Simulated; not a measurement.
# GaN (honeycomb monolayer): the gap under strain at three levels, part 2 of 2

Does the cheap functional get the change of gap under strain right for GaN (honeycomb monolayer)?

A semilocal functional, HSE06 and G0W0, plane waves, PAW. Known limits of the many-body steps: not at the basis limit; coarse mesh for a sheet; no spin-orbit coupling; bindings not settled in the k mesh.

So far. Step 16 (Biaxial in xy -0.5 %: HSE06): The gap stands +1.25 eV against PBE. Step 17 (Uniaxial along x -0.5 %: PBE): The gap is indirect, with the least direct gap 0.26 eV higher.

## (18) Uniaxial along x -0.5 %: G0W0

This step: G0W0 on PBE, plane waves, PAW; PAW set soft_1.

input.yaml reads:

```yaml
crystal:
  lattice:
    - [3.1960995615, 0.0, 0.0]
    - [-1.5980497807, 2.7818124756, 0.0]
    - [0.0, 0.0, 23.2]
  atoms:
    - { symbol: Ga, position: [0.3336816269, 0.6673632537, 0.5] }
    - { symbol: "N", position: [0.6663183731, 0.3326367463, 0.5] }
  periodic: [true, true, false]
kpoints:
  mp_grid: { grid: [6, 6, 1] }
hamiltonian:
  xc: pbe
  pseudopotentials: { kind: paw, paw: { folder: soft_1 } }
scf:
  occupations: { method: fixed }
gw:
  n_empty_bands: 218
  ecut_chi: 60.0
  qp_bands: [v2, c2]
  qp_kpoints: band_edges
  screening: { model: contour_deformation }
```

The run is started by

```sh
$ dft run input.yaml --threads 4 --pin off --max-ram 17510MiB --backend cpu --events-out ev --progress --plain --runs-dir out
```

Run time: 76 s. Hardware: 4 threads of Arm Neoverse V1, shared host; peak memory 1.4 GiB; 4.9 min of CPU time.

This step gave:

* bands summed: 227
* plane waves in the screening matrix: 205
* G0W0 gap on the mesh: 4.090 eV
* k of the valence top: 0.3333, 0.3333, 0
* k of the conduction bottom: 0, 0, 0
* starting gap on the mesh: 2.198 eV
* least direct G0W0 gap on the computed points: 4.319 eV

The gap on the mesh goes from 2.20 eV to 4.09 eV, a correction of +1.89 eV. Between the two edge states, bare exchange in place of the xc potential would open the gap by 7.85 eV, and correlation takes back 5.96 eV.

## (19) Uniaxial along x -0.5 %: excitons

This step: Bethe-Salpeter equation with static RPA screening on PBE, plane waves, PAW; PAW set soft_1.

input.yaml, the sections that differ from step 18:

```yaml
kpoints:
  mp_grid: { grid: [9, 9, 1] }
gw:
  n_empty_bands: 96
  ecut_chi: 90
  qp_bands: [v1, c1]
  qp_kpoints: []
  bse:
    transition_bands: [v2, c2]
    qp_source: scissors
    spin: singlet
    broadening: 0.05
    e_max: 7
    de: 0.05
    n_excitons: 12
    scissors: 1.866
# crystal, hamiltonian, scf: as in step 18
```

Wall time 63 s (4 threads); peak memory 0.82 GiB.

Numbers from this step:

```yaml
lowest_singlet_exciton: 2.986 eV
binding_of_the_lowest_state_below_the_direct_gap: 1.336 eV
first_strong_exciton_over_a_fiftieth_of_the_strongest_listed: 2.986 eV
direct_gap_of_the_transition_levels: 4.322 eV
transitions_in_the_window: 324
```

The lowest singlet stands at 2.986 eV, 1.336 eV under the least direct gap on its mesh.

## (20) Uniaxial along x -0.5 %: PBE+SOC

This step: DFT, PBE with spin-orbit coupling, plane waves, PAW; PAW set soft_1.

input.yaml reads:

```yaml
crystal:
  lattice:
    - [3.1960995615, 0.0, 0.0]
    - [-1.5980497807, 2.7818124756, 0.0]
    - [0.0, 0.0, 23.2]
  atoms:
    - { symbol: Ga, position: [0.3336816269, 0.6673632537, 0.5] }
    - { symbol: "N", position: [0.6663183731, 0.3326367463, 0.5] }
  periodic: [true, true, false]
kpoints:
  mp_grid: { grid: [9, 9, 1] }
  band_path:
    path: [[0.0, 0.0, 0.0], [0.5, 0.0, 0.0], [0.3333333333, 0.3333333333, 0.0]]
    npoints: 1
hamiltonian:
  xc: pbe
  pseudopotentials: { kind: paw_fr, paw: { folder: soft_1 } }
scf:
  occupations: { method: fermi_dirac, width: 0.02 }
  n_extra_bands: 8
magnetization:
  noncollinear: true
  spin_orbit: true
output:
  eigenvalues: true
```

Run time: 15 s. Hardware: 4 threads; peak memory 0.9 GiB; 55 s of CPU time.

This step gave:

```yaml
gap: 2.196 eV
valence_top_at: K
conduction_bottom_at: Γ
least_direct_gap: 2.456 eV
ionisation_potential_top_face: 5.288 eV
electron_affinity_top_face: 3.091 eV
```

The gap is that of PBE.

## (21) Uniaxial along x -0.5 %: HSE06

This step: DFT, HSE06, plane waves, PAW; PAW set soft_1.

input.yaml, the sections that differ from step 20:

```yaml
kpoints:
  mp_grid: { grid: [6, 6, 1] }
  band_path:
    path: [[0.0, 0.0, 0.0], [0.5, 0.0, 0.0], [0.3333333333, 0.3333333333, 0.0]]
    npoints: 1
hamiltonian:
  xc: hse06
  pseudopotentials: { kind: paw, paw: { folder: soft_1 } }
scf:
  occupations: { method: fixed }
  n_extra_bands: 4
# crystal, output: as in step 20
# magnetization: removed
```

Wall time 38 s (4 threads); peak memory 2.9 GiB; 2.4 min of CPU time.

Numbers from this step:

* gap: 3.449 eV
* valence top at: K
* conduction bottom at: Γ
* least direct gap: 3.661 eV
* ionisation potential (top face): 5.998 eV
* electron affinity (top face): 2.549 eV

The gap stands +1.25 eV against PBE.

## (22) Uniaxial along y -1.0 %: PBE

This step: DFT, PBE, plane waves, PAW; PAW set soft_1.

The cell differs from the one that the last finished run ended in (a 3.196 → 3.212 Å, b 3.208 → 3.188 Å, γ 119.9 → 120.2°).

input.yaml reads:

```yaml
crystal:
  lattice:
    - [3.2121603633, 0.0, 0.0]
    - [-1.6060801816, 2.7539943509, 0.0]
    - [0.0, 0.0, 23.2]
  atoms:
    - { symbol: Ga, position: [0.3326252779, 0.6652505558, 0.5] }
    - { symbol: "N", position: [0.6673747221, 0.3347494442, 0.5] }
  periodic: [true, true, false]
kpoints:
  mp_grid: { grid: [9, 9, 1] }
  band_path:
    path: [[0.0, 0.0, 0.0], [0.5, 0.0, 0.0], [0.3333333333, 0.3333333333, 0.0]]
    npoints: 1
hamiltonian:
  xc: pbe
  pseudopotentials: { kind: paw, paw: { folder: soft_1 } }
scf:
  occupations: { method: fermi_dirac, width: 0.02 }
  n_extra_bands: 4
output:
  eigenvalues: true
```

The job ended after 2.6 s (4 threads; peak memory 0.43 GiB; 9.4 s of CPU time).

This step gave:

```yaml
gap: 2.243 eV
valence_top_at: K
conduction_bottom_at: Γ
least_direct_gap: 2.457 eV
ionisation_potential_top_face: 5.288 eV
electron_affinity_top_face: 3.046 eV
```

The gap is indirect, with the least direct gap 0.21 eV higher.

## (23) Uniaxial along y -1.0 %: G0W0

This step: G0W0 on PBE, plane waves, PAW; PAW set soft_1.

input.yaml, the sections that differ from step 22:

```yaml
kpoints:
  mp_grid: { grid: [6, 6, 1] }
scf:
  occupations: { method: fixed }
gw:
  n_empty_bands: 218
  ecut_chi: 60.0
  qp_bands: [v2, c2]
  qp_kpoints: band_edges
  screening: { model: contour_deformation }
# crystal, hamiltonian: as in step 22
# output: removed
```

Wall time 63 s (4 threads); peak memory 1.4 GiB.

Numbers from this step:

- bands summed: 227
- plane waves in the screening matrix: 197
- G0W0 gap on the mesh: 4.143 eV
- k of the valence top: 0.3333, 0.3333, 0
- k of the conduction bottom: 0, 0, 0
- starting gap on the mesh: 2.241 eV
- least direct G0W0 gap on the computed points: 4.331 eV

The gap on the mesh goes from 2.24 eV to 4.14 eV, a correction of +1.90 eV. Between the two edge states, bare exchange in place of the xc potential would open the gap by 7.84 eV, and correlation takes back 5.94 eV.

## (24) Uniaxial along y -1.0 %: excitons

This step: Bethe-Salpeter equation with static RPA screening on PBE, plane waves, PAW; PAW set soft_1.

input.yaml, the sections that differ from step 23:

```yaml
kpoints:
  mp_grid: { grid: [9, 9, 1] }
gw:
  n_empty_bands: 96
  ecut_chi: 90
  qp_bands: [v1, c1]
  qp_kpoints: []
  bse:
    transition_bands: [v2, c2]
    qp_source: scissors
    spin: singlet
    broadening: 0.05
    e_max: 7
    de: 0.05
    n_excitons: 12
    scissors: 1.877
# crystal, hamiltonian, scf: as in step 23
```

It took 54 s on 4 threads; peak memory 0.82 GiB.

Numbers from this step:

| Quantity | Value |
| --- | --- |
| lowest singlet exciton | 2.990 eV |
| binding of the lowest state below the direct gap | 1.343 eV |
| first strong exciton (over a fiftieth of the strongest listed) | 2.990 eV |
| direct gap of the transition levels | 4.334 eV |
| transitions in the window | 324 |

The lowest singlet stands at 2.990 eV, 1.343 eV under the least direct gap on its mesh.

## (25) Uniaxial along y -1.0 %: PBE+SOC

This step: DFT, PBE with spin-orbit coupling, plane waves, PAW; PAW set soft_1.

input.yaml reads:

```yaml
crystal:
  lattice:
    - [3.2121603633, 0.0, 0.0]
    - [-1.6060801816, 2.7539943509, 0.0]
    - [0.0, 0.0, 23.2]
  atoms:
    - { symbol: Ga, position: [0.3326252779, 0.6652505558, 0.5] }
    - { symbol: "N", position: [0.6673747221, 0.3347494442, 0.5] }
  periodic: [true, true, false]
kpoints:
  mp_grid: { grid: [9, 9, 1] }
  band_path:
    path: [[0.0, 0.0, 0.0], [0.5, 0.0, 0.0], [0.3333333333, 0.3333333333, 0.0]]
    npoints: 1
hamiltonian:
  xc: pbe
  pseudopotentials: { kind: paw_fr, paw: { folder: soft_1 } }
scf:
  occupations: { method: fermi_dirac, width: 0.02 }
  n_extra_bands: 8
magnetization:
  noncollinear: true
  spin_orbit: true
output:
  eigenvalues: true
  write_density: true
  write_potential: true
  elf: true
  volumetric_format: npy
```

Wall time 15 s (4 threads); peak memory 0.96 GiB; 58 s of CPU time.

This step gave:

* gap: 2.239 eV
* valence top at: K
* conduction bottom at: Γ
* least direct gap: 2.457 eV
* ionisation potential (top face): 5.285 eV
* electron affinity (top face): 3.045 eV

The gap is that of PBE.

## (26) Uniaxial along y -1.0 %: HSE06

This step: DFT, HSE06, plane waves, PAW; PAW set soft_1.

input.yaml reads:

```yaml
crystal:
  lattice:
    - [3.2121603633, 0.0, 0.0]
    - [-1.6060801816, 2.7539943509, 0.0]
    - [0.0, 0.0, 23.2]
  atoms:
    - { symbol: Ga, position: [0.3326252779, 0.6652505558, 0.5] }
    - { symbol: "N", position: [0.6673747221, 0.3347494442, 0.5] }
  periodic: [true, true, false]
kpoints:
  mp_grid: { grid: [6, 6, 1] }
  band_path:
    path: [[0.0, 0.0, 0.0], [0.5, 0.0, 0.0], [0.3333333333, 0.3333333333, 0.0]]
    npoints: 1
hamiltonian:
  xc: hse06
  pseudopotentials: { kind: paw, paw: { folder: soft_1 } }
scf:
  occupations: { method: fixed }
  n_extra_bands: 4
output:
  eigenvalues: true
```

Run time: 36 s. Hardware: 4 threads; peak memory 2.9 GiB.

This step gave:

```yaml
gap: 3.490 eV
valence_top_at: K
conduction_bottom_at: Γ
least_direct_gap: 3.663 eV
ionisation_potential_top_face: 5.996 eV
electron_affinity_top_face: 2.507 eV
```

The gap stands +1.25 eV against PBE.

## (27) Gaps under strain

Gaps in eV; G0W0 is the start's gap plus the shift on one mesh and one count of bands for all cells.

```csv
strain,PBE,G0W0@PBE,PBE+SOC,HSE06,"change, PBE","change, G0W0@PBE","change, PBE+SOC","change, HSE06"
unstrained,2.16,4.03,2.15,3.41,-,-,-,-
biaxial in xy -1.5 %,2.41,4.35,2.41,3.65,+0.258,+0.312,+0.258,+0.240
biaxial in xy -0.5 %,2.24,4.14,2.24,3.49,+0.088,+0.110,+0.088,+0.083
uniaxial along x -0.5 %,2.20,4.09,2.20,3.45,+0.044,+0.056,+0.044,+0.042
uniaxial along y -1.0 %,2.24,4.14,2.24,3.49,+0.087,+0.108,+0.087,+0.082
```

Excitons, in eV (not settled in the k mesh, so the changes mean more than the values):

```csv
strain,direct gap,lowest singlet,binding
unstrained,4.309,2.981,1.329
biaxial in xy -1.5 %,4.519,3.143,1.376
biaxial in xy -0.5 %,4.386,3.041,1.345
uniaxial along x -0.5 %,4.322,2.986,1.336
uniaxial along y -1.0 %,4.334,2.990,1.343
```

## (28) Results

```
unstrained              : PBE 2.16, G0W0@PBE 4.03, PBE+SOC 2.15, HSE06 3.41 eV
biaxial in xy -1.5 %    : PBE 2.41, G0W0@PBE 4.35, PBE+SOC 2.41, HSE06 3.65 eV
biaxial in xy -0.5 %    : PBE 2.24, G0W0@PBE 4.14, PBE+SOC 2.24, HSE06 3.49 eV
uniaxial along x -0.5 % : PBE 2.20, G0W0@PBE 4.09, PBE+SOC 2.20, HSE06 3.45 eV
uniaxial along y -1.0 % : PBE 2.24, G0W0@PBE 4.14, PBE+SOC 2.24, HSE06 3.49 eV
```

**Reading.** Biaxial in xy -1.5 %: the G0W0@PBE gap changes by +0.31 eV. Biaxial in xy -0.5 %: the G0W0@PBE gap changes by +0.11 eV. Uniaxial along x -0.5 %: the G0W0@PBE gap changes by +0.06 eV. Uniaxial along y -1.0 %: the G0W0@PBE gap changes by +0.11 eV. The slope for biaxial xy strain is −0.208 eV for each per cent, between biaxial in xy -1.5 % and unstrained. The slope for uniaxial x strain is −0.111 eV for each per cent, between uniaxial along x -0.5 % and unstrained. The slope for uniaxial y strain is −0.108 eV for each per cent, between uniaxial along y -1.0 % and unstrained. PBE misses the unstrained G0W0@PBE gap by −1.88 eV but its changes by 0.054 eV at most. PBE+SOC misses the unstrained G0W0@PBE gap by −1.88 eV but its changes by 0.054 eV at most. HSE06 misses the unstrained G0W0@PBE gap by −0.63 eV but its changes by 0.072 eV at most. Levels are read on the mesh, at the zone's corners and at the band edges found on the unstrained path, so a valley that moves off them is missed. The count of screening plane waves jumps between cells, which leaves noise of a few hundredths of an eV in G0W0. The mesh in the plane is coarse for a sheet; gap and any exciton binding can still move on denser ones. The many-body steps are scalar-relativistic: spin-orbit coupling is not in them.

[Paths, hosts, dates, memory and timing lines, banners, echoed tables and standing remarks are left out of the program output.]

[Logs are printed without paths, hosts, clocks, repeated set-up lines and the standing remarks that a program may print on its own settings, such as how far it seeks lower states.]

[Runs of the session that timed out or met a known fault of the program may be left out.]

[Cells called generated may have been cut or substituted from an entry of the Crystallography Open Database or the Materials Project.]

[Hosts, paths, dates, database ids (printed as entryN), source tags and the programs' standing remarks are cut or masked in the printed files.]
